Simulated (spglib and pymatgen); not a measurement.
This cell was written in a non-standard basis with a shifted origin.

```xyz
24
Lattice="5.6176 -5.6342 -5.2879 0.0000 11.2683 5.2879 5.6176 5.6342 5.2879" Properties=species:S:1:pos:R:3 pbc="T T T"
Al     7.3066     5.2649     0.6547
Al     8.5212     2.4478     0.4496
Al     2.9036     2.4478     0.4496
Al     5.7124     9.2832     5.5376
Al     4.1181     5.2649     0.6547
Al     5.7124     1.2466     0.2497
La     5.7124     7.1152     3.1490
La     5.7124     3.4146     3.1490
O      3.3766     3.8462     1.4373
O      8.9942    12.3177     6.7252
O      5.7124    12.5961     7.2810
O      4.3215     8.4876     4.7275
O      4.2271     5.2649     4.1913
O      5.7124    -2.0663    -3.2948
O      4.3215     2.0422    -0.5604
O      7.1033     2.0422    -0.5604
O      2.4306    12.3177     6.7252
O      8.0482     3.8462     1.4373
O      7.1977     5.2649     4.1913
O      5.7124    -0.3693    -0.4293
O      7.1033     8.4876     4.7275
O      5.7124     5.2649     1.4437
Sr     1.9160     5.2649     3.0412
Sr     9.5087     5.2649     3.0412
```

Q: Find the space group, the conventional cell and the occupied Wyckoff positions.

A: Orthorhombic, point group mm2, Pearson symbol oS48; the primitive cell holds 24 atoms. Sites, in one of the equivalent choices of origin:

Space group Cmm2 (No. 35); a = 11.2351 Å, b = 11.2683 Å, c = 5.2879 Å, α = β = γ = 90.00°

| atom | site | symmetry | x | y | z |
|---|---|---|---|---|---|
| Sr | 4d | .m. | 0.3379 | 0.0000 | 0.5102 |
| La | 4e | m.. | 0.0000 | 0.1642 | 0.4898 |
| Al | 4d | .m. | 0.1419 | 0.0000 | 0.9615 |
| Al | 4e | m.. | 0.0000 | 0.3566 | 0.0381 |
| Al | 4c | ..2 | 0.2500 | 0.2500 | 0.0003 |
| O | 8f | 1 | 0.2079 | 0.1259 | 0.8135 |
| O | 8f | 1 | 0.1238 | 0.2860 | 0.1913 |
| O | 4d | .m. | 0.1322 | 0.0000 | 0.2927 |
| O | 4e | m.. | 0.0000 | 0.3494 | 0.7084 |
| O | 2b | mm2 | 0.0000 | 0.5000 | 0.1665 |
| O | 2a | mm2 | 0.0000 | 0.0000 | 0.8123 |

Coordinates from mp-1218220 of the Materials Project (computed, not measured). (spglib and pymatgen; tolerance 0.01 Å.)
